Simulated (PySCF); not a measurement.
Gas-phase reaction: AlCl₂OH + AlHCl₂ + Cl ⇌ AlCl₃.H₂O + AlCl₂

Method: PySCF energies (xtb for GFN2) plus ideal-gas RRHO corrections (1 bar). † marks an energy on the PBE0/def2-TZVP geometry and frequencies; other levels use their own. CCSD(T) freezes the core. 6-31G* has spherical d functions here. Open shells (unrestricted): Cl (multiplicity 2, electronic degeneracy 6), AlCl₂ (multiplicity 2); the rest are closed-shell singlets. GFN2 has no spin-polarisation term. Spin-orbit splitting is ignored; it lowers the true energy and changes the entropy of Cl. B3LYP is the form with VWN-RPA correlation. Adducts (AlCl₃.H₂O) have no counterpoise correction, and HF, PBE, BLYP, B3LYP and PBE0 lack dispersion. AlCl₂OH, AlHCl₂, AlCl₃.H₂O: computed as isolated molecules; such fragments, hydroxides, amides, oligomers or adducts are transient or little studied in the gas. CCSD(T) isn't extrapolated to the basis-set limit; its ΔH°(298 K) is -194.1 kJ in def2-SVP and -193.2 kJ in def2-TZVPP. The harmonic model lacks anharmonicity and excited electronic states, which grow with temperature; levels with a mode under 35 cm⁻¹ are left out. Soft modes under 120 cm⁻¹ make the harmonic entropy rough for AlCl₃.H₂O. Warning, point group unlike the PBE0 one: AlCl₂OH (GFN2-xTB).

```tsv
level	ΔE electronic, kJ	ΔH°(298 K), kJ	ΔS°(298 K), J/K	ΔG°(600 K), kJ
B3LYP/def2-TZVP†	-197	-181	-113	-114
BLYP/def2-TZVP†	-189	-174	-113	-107
CCSD(T)/def2-SVP†	-209	-194	-113	-126
GFN2-xTB	-82	-71	-88	-19
HF/6-31G*	-171	-155	-113	-87
HF/def2-TZVP†	-163	-148	-113	-80
M06-2X/def2-TZVP†	-240	-225	-113	-157
PBE/def2-SVP	-252	-238	-117	-168
PBE0/def2-SVP†	-250	-235	-113	-167
PBE0/def2-TZVP	-230	-215	-113	-147
ωB97X-V/def2-TZVP†	-213	-198	-113	-130
```
ΔH° is lowest at PBE/def2-SVP and highest at GFN2-xTB. No reference value is set beside these.
